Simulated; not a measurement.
# Is TiZnB in the AlB2 type a stable metal?, part 2 of 3

The plan: relax TiZnB in the AlB2 type, check its phonons, and, if the lattice is stable, compute its Eliashberg function and ρ(T).

DFT PBEsol, scalar-relativistic, plane waves, PAW; PAW set soft_1.

So far. Step 2 (Rough relaxation): The largest force is now zero by symmetry and the largest stress component 0.47 GPa. Step 3 (Relaxing cell and atoms): The largest force is now zero by symmetry and the largest stress component 0.029 GPa. The relaxed cell has a = 3.609, c = 3.065 Å (conventional setting).

The structure was built from a prototype and need not be the compound's stable phase.

### 4. Tight relaxation

No force is left; the cell is relaxed once more with another smearing and tight thresholds.

File input.yaml:

```yaml
crystal:
  lattice:
    - [3.6093355608, -2.957e-06, 0.0]
    - [-1.8046652195, 3.125777765, 0.0]
    - [0.0, 0.0, 3.0647101994]
  atoms:
    - { symbol: Ti, position: [0.0, 0.0, 0.0] }
    - { symbol: B, position: [0.3333333333, 0.6666666667, 0.5] }
    - { symbol: Zn, position: [0.6666666667, 0.3333333333, 0.5] }
kpoints:
  mp_grid: { grid: [9, 9, 10] }
hamiltonian:
  xc: pbesol
  pseudopotentials: { kind: paw, paw: { folder: soft_1 }, xc_functional: pbe }
scf:
  occupations: { method: methfessel_paxton, width: 0.2 }
output:
  forces: true
  stress: true
  eigenvalues: true
relax:
  adjacent_minimum: "off"
  f_tol: 0.001
  max_steps: 60
  cell: { stress_tol: 0.01 }
```

On the command line:

```bash
$ dft run input.yaml --threads 4 --pin off --max-ram 12288MiB --backend cpu --events-out ev --progress --plain --runs-dir out
```

Numbers of over 12 decimals in the logs are rounded to 6 here.

What it wrote:

```text
[the first part of the log is left out]
  E_paw        = -2947.551631  (= ΣΔE_a)
  E_vpaw       = -588.341012  (= ΣTr[D̂ρ^β])
  E_aug_tail   = -0.000339  (compensation charges beyond the density's cutoff)
  E_ewald      = -2497.568693
  E_core_change = 0.951451  (= ΣΔE_core)
  E_smearing   = -0.000819  (= −TS)
  E_closure    = 0.000000  (closes the sum)
  Σ components = -5907.984385   (vs F -5907.984385, Δ=0.00e0)
[...]
--- Stress (GPa, compression-positive) ---
        0.000259      -0.000000      -0.000000
       -0.000000       0.000259       0.000000
       -0.000000       0.000000      -0.001068
  P = ⅓ Tr σ = -0.0002 GPa (-0.002 kbar)
--- Band table (eV; the first three rows and the last of 72) ---
[...]
--- Relaxed structure (5 steps of the walk, 5 accepted, 1 SCFs on fresh bases) ---
[...]
cell:  # Å, volume = 34.5461 Å³
    - [3.615578, -2.9621505128458016e-6, 0.0]
    - [-1.807786, 3.131184, 0.0]
    - [0.0, 0.0, 3.051494]
  atoms:
    - { symbol: Ti, position: [0, 0, 0.0] }
    - { symbol: B, position: [0.333333, 0.666667, 0.5] }
    - { symbol: Zn, position: [0.666667, 0.333333, 0.5] }
```

The job ended after 9.3 s (4 threads of INTEL XEON PLATINUM 8581C at 2.10GHz (Emerald Rapids), shared host; peak memory 0.48 GiB).

Relaxation path:

```tsv
step	energy less that of the first step (eV)	largest force component (eV/Å)	pressure (GPa)	volume (Å³)
1	0.0000	0.0000	0.01	34.58
2	0.0000	0.0000	0.05	34.56
3	-0.0001	0.0000	-0.13	34.56
4	-0.0001	0.0000	0.02	34.54
5	-0.0001	0.0000	0.00	34.55
6	-0.0001	0.0000	0.00	34.55
```

The log counts 1 steps on a newly chosen plane-wave basis, not all of them marked here; energy and pressure can jump at such steps.

```tsv
conventional cell, symmetrised	before	after	change
a (Å)	3.609	3.616	+0.2 %
b (Å)	3.609	3.616	+0.2 %
c (Å)	3.065	3.051	-0.4 %
volume (Å³/atom)	11.53	11.52	-0.1 %
```

The relaxed structure:

```xyz
3
Lattice="3.6156 0.0000 0.0000 -1.8078 3.1312 0.0000 0.0000 0.0000 3.0515" Properties=species:S:1:pos:R:3 pbc="T T T"
Ti    0.0000    0.0000    0.0000
B     0.0000    2.0875    1.5257
Zn    1.8078    1.0437    1.5257
```

Numbers from this step:

```
pressure        : -1.83e-4 GPa
volume per atom : 11.52 Å³/atom
```

The largest force is now zero by symmetry and the largest stress component 0.0011 GPa, small enough for phonons.

### 5. Phonons: q 2×2×2, k 6×6×6

Couplings are defined for a stable lattice alone, so phonons come first.

File input.yaml:

```yaml
crystal:
  lattice:
    - [3.6155779241, -2.9622e-06, 0.0]
    - [-1.8077863968, 3.1311838127, 0.0]
    - [0.0, 0.0, 3.0514943358]
  atoms:
    - { symbol: Ti, position: [0.0, 0.0, 0.0] }
    - { symbol: B, position: [0.3333333333, 0.6666666667, 0.5] }
    - { symbol: Zn, position: [0.6666666667, 0.3333333333, 0.5] }
kpoints:
  mp_grid: { grid: [6, 6, 6] }
hamiltonian:
  xc: pbesol
  pseudopotentials: { kind: paw, paw: { folder: soft_1 }, xc_functional: pbe }
scf:
  occupations: { method: methfessel_paxton, width: 0.2 }
output:
  eigenvalues: true
phonons:
  method: dfpt
  qmesh: [2, 2, 2]
  temperatures: { t_max: 1000, t_step: 50 }
  qpath:
    path:
      - [[0.0, 0.0, 0.0], [0.5, 0.0, 0.0], [0.33333333, 0.33333333, 0.0], [0.0, 0.0, 0.0], [0.0, 0.0, 0.5], [0.5, 0.0, 0.5], [0.33333333, 0.33333333, 0.5], [0.0, 0.0, 0.5]]
      - [[0.5, 0.0, 0.5], [0.5, 0.0, 0.0]]
      - [[0.33333333, 0.33333333, 0.5], [0.33333333, 0.33333333, 0.0]]
    npoints: 10
```

What it wrote:

```text
[...]
Crystal: 3 atoms, lattice volume = 34.546 Å³
Basis set: ecut = 420 eV, 659 PW (Γ), exchange–correlation on 50×50×48 points (8 copies of the dense FFT grid, shifted against one another)
Bands: 18, of which v1, the nominal top of the filled ones, is band 14 counted from 1 (13 counted from 0)
Symmetry: 12 space group operations
k-points: 28 of 216 (time reversal used)
[...]
SCF iter   1: F=—  HF=-5909.226216 eV  |F-HF|=—  |Δ(HF+E_count)|=         —  Δρ=1.37e-1  dr2=5.36e0  ethr=3.10e-3  ⟨swp⟩=5.0  Hψ=2456  notcnv=0
[...]
SCF iter  11: F=-5907.985061 eV  HF=-5907.985061 eV  |F-HF|=1.82e-12  |Δ(HF+E_count)|=  7.28e-12  S|Δr|=    0.00e0  Δρ=2.48e-8  dr2=7.80e-14  ethr=1.00e-12  ⟨swp⟩=5.5  Hψ=2088  notcnv=0
SCF 1 converged in 11 iterations: F = -5907.985061 eV  dr2 = 7.80e-14
[...]
phonons: the bands overlap, so this run is a metal and interpolates without the dipole-dipole term. If the crystal is really an insulator or semiconductor, its LO-TO splitting is missing
NSCF: frozen V_eff on 28 k-points
[...]
DFPT response loops at q = (0, 0, 0) (fractional): preconditioner auto → Kerker (q_TF=auto, 2.618 Å⁻¹) (partly filled bands, converged f_vac=0.000); β = 1.00, the filter's whole step (`scf.mixing.beta` (0.50) is not read by the response loops under this deck's `scf.mixing.preconditioner`; to damp them name `kerker` or `kerker_dos`, under which they read `scf.mixing.beta`, and type it under 1.00, their step now; both keys bind the ground state too); Broyden in place of MSR1
[...]
SCF converged after 11 iterations
Stability not checked: this state was not tested for a lower state beside it, because cold or Methfessel-Paxton smearing, or corrected tetrahedra, fill the levels in a way that the test cannot read (fill_not_monotonic; see scf.lower_state_search)
Free energy (F): -5907.985061 eV
[...]
Internal energy: -5907.982828 eV  (E = F + TS)
E sigma→0 (E₀):  -5907.984503 eV
Entropy (-TS):   -0.002232 eV (-0.744 meV/atom)
Fermi energy:    13.559860 eV
[...]
--- Band table (eV; the first three rows and the last of 28) ---
  k-point 0: bands = [... 10 lower, 11.8379, 11.8379, 12.8307, 15.4267, 15.4267, 15.5463, 17.5281, 17.7316]
  k-point 1: bands = [... 10 lower, 12.1777, 12.2235, 12.2235, 14.7115, 14.7115, 15.1458, 17.7646, 17.7646]
  k-point 2: bands = [... 10 lower, 9.8774, 13.2627, 13.2627, 13.8489, 13.8489, 15.9757, 16.7258, 16.7258]
  k-point 27: bands = [... 10 lower, 8.4969, 10.8061, 11.1428, 11.9808, 15.8695, 16.7656, 16.7726, 17.0876]
--- Phonons (Γ-DFPT): 6 representative perturbations + reference (Σ response iterations 20) ---
  ASR residual: 9.473e-6 → 0.000e0 eV/Å²; symmetrization residual: 1.407e-6 eV/Å²
  ASR residual per site (eV/Å²): 9.47e-6 1.32e-6 5.39e-6
  Γ frequencies (cm⁻¹): 0.00 0.00 0.00 108.40 245.39 303.23 303.23 556.68 556.68
--- Phonons (arbitrary-q DFPT): 4 irreducible q on the 2×2×2 mesh ---
  q = [0.0000, 0.0000, 0.0000] (star 1, of the zone-centre solve; hermiticity 1.76e-7, symmetrization 1.36e-8): -0.00 0.00 0.00 108.40 245.39 303.23 303.23 556.68 556.68
  q = [0.0000, 0.0000, -0.5000] (star 1, 6 solved perturbations in 324 linear systems a pass and spin channel, the states on 80 of 216 k-point pairs; hermiticity 1.88e-7, symmetrization 5.64e-8): 156.28 191.87 191.87 272.35 275.74 275.74 341.94 551.88 551.88
[...]
sum rule: each row above includes the acoustic sum rule's correction from the zone centre's row sums; it moved no ω² by more than (0.23 cm⁻¹)²
  mesh force constants: q→R imaginary residual 2.03e-17; ASR residual 9.473e-6 → 0.000e0 eV/Å²; symmetrization residual 1.066e-14 eV/Å²
  interpolated dispersion: 93 rows × 9 modes
  density of states and harmonic sums: on the 20×20×20 q-mesh, interpolated from the force constants of a 2×2×2 supercell (no non-analytic term)
  largest difference from the sums on the solved wave vectors: F 1.19e-1 eV, S 1.74e-4 and C_V 5.48e-5 eV/K
  zero-point energy: 0.160826 eV/cell   skipped modes (ω ≤ 0): 62, of them read as no rigid motion or as one in doubt: 59 (1.144e-1 modes/cell left out, lowest -74.82 cm⁻¹)   left out of the sums: 1.28e-2 of the cell's modes: C_V's classical limit lies that fraction below 3 k_B per atom; for a crystal, a wire or a layer, F and S can be off by more, and a phonons.interpolated_qmesh denser along its periods is the remedy for the sampling
```

Elapsed: 28 s, on 4 threads; peak memory 0.64 GiB.

In the SCF lines HF is the Harris–Foulkes energy and dr2 the Hartree energy of the density residual, in eV; the loop may stop once dr2 is under the threshold and the program's other checks hold. Hψ counts applications of the Hamiltonian.

Numbers from this step:

```yaml
share_of_imaginary_modes_in_the_plain_interpolation_between_solved_wavevectors: 0.0122
highest_frequency_solved_or_plainly_interpolated: 590.6 cm⁻¹
```

Solved on the 2×2×2 mesh alone; all other wavevectors are interpolated. The phonon branches at the labelled points (cm⁻¹):

```tsv
point	branch 1	branch 2	branch 3	branch 4	branch 5	branch 6	branch 7	branch 8	branch 9
Γ	0	0	0	108	245	303	303	557	557
halfway	81	102	129	162	243	288	295	566	568
M	98	115	174	211	238	288	292	576	579
halfway	123	130	171	208	235	258	318	569	586
K	145	146	169	205	232	242	328	566	591
halfway	98	119	130	174	242	277	303	565	574
Γ	0	0	0	108	245	303	303	557	557
halfway	127	127	139	203	289	294	294	554	554
A	156	192	192	272	276	276	342	552	552
halfway	104	195	201	248	264	277	337	553	556
L	-75	183	198	237	251	268	346	555	562
halfway	-66	136	229	240	242	276	340	549	568
H	-58	110	215	239	263	278	334	546	572
halfway	88	173	222	244	255	278	336	552	560
A	156	192	192	272	276	276	342	552	552
jump to L	-75	183	198	237	251	268	346	555	562
halfway	85	146	186	211	253	278	319	565	570
M	98	115	174	211	238	288	292	576	579
jump to H	-58	110	215	239	263	278	334	546	572
halfway	100	143	172	197	266	299	304	556	581
K	145	146	169	205	232	242	328	566	591
```

The phonon branches as a text plot (rows in cm⁻¹):

```
    577 |  **************                ******      ************
    549 |**             *******************************    ****
    521 |
    494 |
    466 |
    438 |
    410 |
    383 |
    355 |                        **   ****         **
    327 |        *****         **  ***    *********  **    **  **
    299 |********     *********                        ****  **
    272 |    *  **   ***     * *************************   ****
    244 |********************  *    **************  * ******   **
    216 |     *******         *         ****** ***   ********
    189 |    *       **      *  *********       ********    *****
    161 |   ********** *       ****      *     *  ** ** ***  ****
    133 |  **    *******    ***    **     *  **  *     **   ***
    105 |** *****     ****** *             **   *      ***** *
     78 | ***           **  *        *         *
     50 |**              ****         *               *     *
     22 |*                **
     -5 |
    -33 |                                     *      *     *
    -61 |                              *******      *
         Γ     M   K      Γ      A      L  H      A|L    M|H    K
```

Lowest modes at the softest wavevector of the mesh. Modes at q = (0.500, 0.000, 0.500), with each element's share of the kinetic energy (negative means imaginary):

```tsv
mode	frequency (cm⁻¹)	Ti %	B %	Zn %
1	-74.8	43	1	56
2	182.7	38	1	61
3	198.3	0	10	90
4	237.2	12	84	4
5	250.7	100	0	0
6	268.4	45	15	40
```

Displacements in mode 1 (-74.8 cm⁻¹), the largest set to 1, in the home cell:
```
Ti1 -0.89 -0.52  0.00
B2   0.00  0.00  0.28
Zn3  0.00  0.00 -1.00
```

Displacements in mode 2 (182.7 cm⁻¹), the largest set to 1, in the home cell:
```
Ti1  0.00  0.00 -1.00
B2   0.35  0.20  0.00
Zn3 -0.94 -0.54  0.00
```

Among the solved wavevectors the lowest mode, translations apart, is -74.8 cm⁻¹, imaginary.

### 6. Phonons: q 3×3×2, k 9×9×8

An imaginary mode on so few k-points may come from the sampling, so the phonons are repeated with another q and k mesh.

Edit input.yaml of step 5 so:

```diff
@@ -10,3 +10,3 @@
 kpoints:
-  mp_grid: { grid: [6, 6, 6] }
+  mp_grid: { grid: [9, 9, 8] }
 hamiltonian:
@@ -20,3 +20,3 @@
   method: dfpt
-  qmesh: [2, 2, 2]
+  qmesh: [3, 3, 2]
   temperatures: { t_max: 1000, t_step: 50 }
```

What it wrote:

```text
[...]
Crystal: 3 atoms, lattice volume = 34.546 Å³
Basis set: ecut = 420 eV, 659 PW (Γ), exchange–correlation on 50×50×48 points (8 copies of the dense FFT grid, shifted against one another)
Bands: 18, of which v1, the nominal top of the filled ones, is band 14 counted from 1 (13 counted from 0)
Symmetry: 12 space group operations
k-points: 60 of 648 (time reversal used)
[...]
SCF iter   1: F=—  HF=-5909.226387 eV  |F-HF|=—  |Δ(HF+E_count)|=         —  Δρ=1.37e-1  dr2=5.36e0  ethr=3.10e-3  ⟨swp⟩=5.0  Hψ=5257  notcnv=0
[...]
SCF iter  10: F=-5907.984417 eV  HF=-5907.984417 eV  |F-HF|=2.73e-12  |Δ(HF+E_count)|=  6.28e-11  S|Δr|=    0.00e0  Δρ=1.19e-7  dr2=3.81e-12  ethr=1.00e-12  ⟨swp⟩=6.4  Hψ=5187  notcnv=0
SCF 1 converged in 10 iterations: F = -5907.984417 eV  dr2 = 3.81e-12
[...]
SCF converged after 10 iterations
[...]
Free energy (F): -5907.984417 eV
[...]
Internal energy: -5907.984030 eV  (E = F + TS)
E sigma→0 (E₀):  -5907.984320 eV
Entropy (-TS):   -0.000386 eV (-0.129 meV/atom)
Fermi energy:    13.521006 eV
[...]
--- Band table (eV; the first three rows and the last of 60) ---
  k-point 0: bands = [... 10 lower, 11.8368, 11.8368, 12.8368, 15.4327, 15.4327, 15.5408, 17.5250, 17.7296]
  k-point 1: bands = [... 10 lower, 12.0560, 12.0560, 12.5229, 14.9705, 14.9705, 15.1878, 17.6748, 17.8265]
  k-point 2: bands = [... 10 lower, 11.1269, 12.6784, 12.6784, 14.2283, 14.2283, 15.4262, 17.3701, 17.3701]
  k-point 59: bands = [... 10 lower, 8.4967, 10.8050, 11.1381, 11.9829, 15.8761, 16.7687, 16.7736, 17.0891]
[...]
ASR residual: 6.232e-5 → 0.000e0 eV/Å²; symmetrization residual: 1.251e-6 eV/Å²
  ASR residual per site (eV/Å²): 3.51e-5 2.51e-5 6.23e-5
  Γ frequencies (cm⁻¹): 0.00 0.00 0.00 77.38 243.93 304.97 304.97 552.28 552.28
--- Phonons (arbitrary-q DFPT): 6 irreducible q on the 3×3×2 mesh ---
[...]
interpolated dispersion: 93 rows × 9 modes
[...]
```

Elapsed: 2.2 min, on 4 threads; peak memory 1.1 GiB.

Numbers from this step:

| Item | Value |
| --- | --- |
| share of imaginary modes in the plain interpolation between solved wavevectors | 0.0117 |
| highest frequency, solved or plainly interpolated | 606.1 cm⁻¹ |

Solved on the 3×3×2 mesh alone; all other wavevectors are interpolated. The phonon branches at the labelled points (cm⁻¹):

```tsv
point	branch 1	branch 2	branch 3	branch 4	branch 5	branch 6	branch 7	branch 8	branch 9
Γ	0	0	0	77	244	305	305	552	552
halfway	84	88	119	156	244	281	296	564	565
M	100	110	172	193	238	283	296	578	580
halfway	116	126	169	204	235	259	315	564	598
K	132	142	168	214	231	246	325	559	606
halfway	95	98	128	173	243	268	303	560	576
Γ	0	0	0	77	244	305	305	552	552
halfway	127	127	136	192	284	295	295	550	550
A	158	192	192	264	277	277	333	547	547
halfway	105	196	203	222	260	291	333	552	553
L	-69	184	200	230	245	270	346	558	559
halfway	-61	142	224	243	243	274	340	558	559
H	-55	120	218	245	265	274	334	558	560
halfway	88	176	219	224	254	290	332	553	554
A	158	192	192	264	277	277	333	547	547
jump to L	-69	184	200	230	245	270	346	558	559
halfway	76	150	178	208	249	278	318	568	570
M	100	110	172	193	238	283	296	578	580
jump to H	-55	120	218	245	265	274	334	558	560
halfway	103	151	172	194	264	300	305	558	583
K	132	142	168	214	231	246	325	559	606
```

The phonon branches as a text plot (rows in cm⁻¹):

```
    592 |      ********                                  **  ****
    564 |****** **************      **************  ****** ******
    536 |                     ******             ***
    508 |
    479 |
    451 |
    423 |
    395 |
    367 |
    339 |                        **********************    *
    311 |***    ************** **                      **   *****
    282 |  ******      **    ************************ ******* *
    254 |******  ************   *** ********************     ****
    226 |      *******         *   ***************  **  *****
    198 |     ****  ***       *  ********       ************** **
    170 |    ********  *     * ****     **     *  ** *** **  ****
    142 |  ***    ******      ***  *      *  **  *     **   ** **
    114 |  *******  *** *   ***     *      **   *       **** **
     85 |******        ******        *         *       *
     57 | *             **  *                         *     *
     29 |**               **          *
      1 |
    -27 |                                     *      *     *
    -55 |                              *******      *
         Γ     M   K      Γ      A      L  H      A|L    M|H    K
```

Lowest modes at the softest wavevector of the mesh. Modes at q = (-0.333, -0.333, 0.500), with each element's share of the kinetic energy (negative means imaginary):

```tsv
mode	frequency (cm⁻¹)	Ti %	B %	Zn %
1	-55.1	41	0	59
2	119.9	29	7	64
3	218.2	52	48	0
4	245.3	48	52	0
5	265.1	0	0	100
6	273.7	59	0	41
```

Displacements in mode 1 (-55.1 cm⁻¹), the largest set to 1, in the home cell (x, y, z of the real part, then of the imaginary part):
```
Ti1  0.59  0.34  0.00 -0.34  0.59  0.00
B2   0.00  0.00  0.00  0.00  0.00  0.00
Zn3  0.00  0.00  1.00  0.00  0.00  0.00
```

Displacements in mode 4 (245.3 cm⁻¹), the largest set to 1, in the home cell (x, y, z of the real part, then of the imaginary part):
```
Ti1 0.00 0.32 0.00 0.32 0.00 0.00
B2  0.00 0.00 1.00 0.00 0.00 0.00
Zn3 0.00 0.00 0.00 0.00 0.00 0.00
```

The modes has structure finer than the step of the table below, so its rows give means over 25 cm⁻¹, whole bins alone (the curve runs from -77.4 to 634 cm⁻¹). Peaks (cm⁻¹: height): B 217.8: 0.0123, 557.8: 0.0825; Ti 204.4: 0.00998, 280.5: 0.0271; Zn 155.2: 0.0151, 204.4: 0.0216, 280.5: 0.0137, 557.8: 0.00567.

Phonopy on the run's constants, 19x19x19 mesh, Gaussian sigma 5.1 cm⁻¹. The modes by wavenumber; means over each step; values in 1/cm⁻¹/cell:

```tsv
wavenumber (cm⁻¹)	B	Ti	Zn
-50	1.0e-5	9.9e-4	0.00143
-25	2.8e-6	5.3e-4	8.0e-4
0	1.1e-6	1.5e-4	2.4e-4
25	2.4e-5	6.7e-4	0.00106
50	8.3e-5	0.00142	0.00231
75	8.0e-4	0.00296	0.00513
100	0.00464	0.00579	0.0107
125	0.00550	0.00537	0.0103
150	0.00644	0.00588	0.0137
175	0.00625	0.00435	0.0111
200	0.00754	0.00846	0.0175
225	0.00828	0.00778	0.00465
250	0.00178	0.0204	0.00567
275	0.00265	0.0244	0.0119
300	0.00133	0.0172	0.0110
325	3.2e-4	0.0112	0.00565
350	4.7e-5	0.00214	0.00100
375	0	0	0
400	0	0	0
425	0	0	0
450	0	0	0
475	0	0	0
500	0	0	0
525	1.2e-4	0	1.3e-5
550	0.0406	8.6e-5	0.00306
575	0.0293	4.3e-5	0.00213
600	0.00422	1.5e-6	3.6e-4
```

No LO-TO term; unit eigenvectors of the mass-weighted matrix. Modes at Γ, with each element's share of the kinetic energy:

```tsv
mode	frequency (cm⁻¹)	symmetry	Ti %	B %	Zn %
1	0.0	unnamed	39	9	53
2	0.0	unnamed	39	9	53
3	0.0	unnamed	39	9	53
4	77.4	A2''	6	91	3
5	243.9	A2''	55	1	44
6	305.0	E'	61	2	37
7	305.0	E'	61	2	37
8	552.3	E'	0	89	10
9	552.3	E'	0	89	10
```

Displacements in mode 4 (77.4 cm⁻¹), the largest set to 1:
```
Ti1  0.00  0.00 -0.12
B2   0.00  0.00  1.00
Zn3  0.00  0.00 -0.07
```

Displacements in mode 6 (305.0 cm⁻¹), the largest set to 1:
```
Ti1  0.00  1.00  0.00
B2   0.00 -0.41  0.00
Zn3  0.00 -0.67  0.00
```

Among the solved wavevectors the lowest mode, translations apart, is -55.1 cm⁻¹, imaginary.

(Part 2 of 3 ends here.)

[Logs are printed without paths, hosts, clocks, repeated set-up lines and the standing remarks that a program may print on its own settings, such as how far it seeks lower states.]

[Hosts, paths, dates, database ids (printed as entryN), source tags and the programs' standing remarks are cut or masked in the printed files.]
